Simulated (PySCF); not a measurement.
Gas-phase reaction: 4 H2SiNH = 2 H3SiNH2 + 2 Si + N2H2

Method: PySCF energies plus ideal-gas RRHO corrections (1 bar). † marks an energy on the PBE0/def2-TZVP geometry and frequencies. MP2 freezes the core. Open shells (unrestricted): Si (multiplicity 3); the rest are closed-shell singlets. Spin-orbit splitting is ignored; it lowers the true energy and changes the entropy of Si. H2SiNH, H3SiNH2: computed as isolated molecules; such fragments, hydroxides, amides, oligomers or adducts are transient or little studied in the gas. MP2 isn't extrapolated to the basis-set limit.

ωB97M-V/def2-TZVP† gives ΔH°(298 K) = 340 kJ.

Task: What do BLYP/def2-TZVP†, MP2/def2-TZVPP†, M06-2X/def2-TZVP† give?

Result: BLYP/def2-TZVP†: 386 kJ; MP2/def2-TZVPP†: 368 kJ; M06-2X/def2-TZVP†: 330 kJ. For scale, ΔH°(298 K) is 340 kJ at this level, 326 kJ at ωB97X-V/def2-TZVP†, and runs from -20 to 964 kJ over the 20 levels computed.
